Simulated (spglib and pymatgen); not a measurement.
**YbCu$_{4}$Pd in F-43m**

Space group F-43m (No. 216); a = b = c = 6.995 Å, α = β = γ = 90.00°

| atom | site | symmetry | x | y | z |
|---|---|---|---|---|---|
| Yb | 4a | -43m | 0.0000 | 0.0000 | 0.0000 |
| Cu | 16e | .3m | 0.3754 | 0.3754 | 0.3754 |
| Pd | 4d | -43m | 0.7500 | 0.7500 | 0.7500 |

**Question.** List all atoms of the conventional cell.

**Answer.** 24 atoms, in fractional coordinates:

| atom | x | y | z |
|---|---|---|---|
| Yb | 0.0000 | 0.0000 | 0.0000 |
| Yb | 0.0000 | 0.5000 | 0.5000 |
| Yb | 0.5000 | 0.0000 | 0.5000 |
| Yb | 0.5000 | 0.5000 | 0.0000 |
| Cu | 0.1246 | 0.1246 | 0.3754 |
| Cu | 0.1246 | 0.3754 | 0.1246 |
| Cu | 0.1246 | 0.6246 | 0.8754 |
| Cu | 0.1246 | 0.8754 | 0.6246 |
| Cu | 0.3754 | 0.1246 | 0.1246 |
| Cu | 0.3754 | 0.3754 | 0.3754 |
| Cu | 0.3754 | 0.6246 | 0.6246 |
| Cu | 0.3754 | 0.8754 | 0.8754 |
| Cu | 0.6246 | 0.1246 | 0.8754 |
| Cu | 0.6246 | 0.3754 | 0.6246 |
| Cu | 0.6246 | 0.6246 | 0.3754 |
| Cu | 0.6246 | 0.8754 | 0.1246 |
| Cu | 0.8754 | 0.1246 | 0.6246 |
| Cu | 0.8754 | 0.3754 | 0.8754 |
| Cu | 0.8754 | 0.6246 | 0.1246 |
| Cu | 0.8754 | 0.8754 | 0.3754 |
| Pd | 0.2500 | 0.2500 | 0.7500 |
| Pd | 0.2500 | 0.7500 | 0.2500 |
| Pd | 0.7500 | 0.2500 | 0.2500 |
| Pd | 0.7500 | 0.7500 | 0.7500 |

Coordinates from mp-1077750 of the Materials Project (computed, not measured). Analysis: spglib and pymatgen, 0.01 Å.
